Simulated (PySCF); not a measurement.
BHN, charge +1, multiplicity 1. Atoms are numbered in the order given.

```xyz
3

B      0.0000     0.0000     0.8173
N      0.0000     0.0000    -0.3846
H      0.0000     0.0000    -1.3948
```
Charge +1, spin multiplicity 1.

Coordinates come from a r2SCAN-D4/def2-TZVPD optimisation. The spin state was assumed, not searched. The isomer is the one that the SMILES or the coordinates give; other isomers of the formula were not compared.

These are r2SCAN/def2-TZVPD run with PySCF values and carry that method's errors.

Mulliken values depend strongly on the basis, most of all with diffuse functions as here. ESP charges are fitted to the potential on shells at 1.4 to 2.0 van der Waals radii. Atomic charges (e):

```tsv
atom	Mulliken	ESP fit
B1	0.32	?
N2	0.31	?
H3	0.38	?
```

Complete the blanks. (An estimate is asked for; the answer gives what the named calculation found.)


- B1, ESP fit: 1.50
- N2, ESP fit: -1.23
- H3, ESP fit: 0.73
